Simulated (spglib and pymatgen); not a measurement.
Simulated powder pattern, Cu Kα1, λ = 1.54056 Å (kinematic, ideal powder, no thermal factors, no anomalous dispersion; the 14 strongest lines at most, above 1 %, up to 2θ = 90°):

| 2θ (°) | I/Imax (%) |
|---|---|
| 24.30 | 8.6 |
| 29.05 | 100 |
| 29.81 | 97 |
| 32.44 | 13 |
| 32.73 | 21 |
| 33.86 | 24 |
| 35.71 | 22 |
| 47.80 | 17 |
| 48.23 | 10 |
| 50.03 | 23 |
| 50.18 | 11 |
| 52.84 | 8.5 |
| 59.69 | 10 |
| 60.97 | 11 |

**Question.** Which structure gives this pattern?
A. ErMn2O5, Pbam (No. 55), a = 7.1749 Å, b = 8.4273 Å, c = 5.6677 Å, α = β = γ = 90.00°
B. ReWO6, Fm-3m (No. 225), a = b = c = 7.6653 Å, α = β = γ = 90.00°
C. Er2WO6, P2/c (No. 13), a = 7.5689 Å, b = 5.2907 Å, c = 11.2674 Å, α = γ = 90.00°, β = 104.71°
D. Er2WO6, P2₁2₁2₁ (No. 19), a = 5.1690 Å, b = 8.9829 Å, c = 9.8093 Å, α = β = γ = 90.00°

**Answer.** C, Er2WO6, P2/c (No. 13), a = 7.5689 Å, b = 5.2907 Å, c = 11.2674 Å, α = γ = 90.00°, β = 104.71°

Other candidates: ErMn2O5, DFT-relaxed, Materials Project mp-19345; ReWO6, DFT-relaxed, Materials Project mp-1404693; Er2WO6, DFT-relaxed, Materials Project mp-17426.

Coordinates from mp-17201 of the Materials Project (computed, not measured). Analysis: spglib and pymatgen, 0.01 Å.
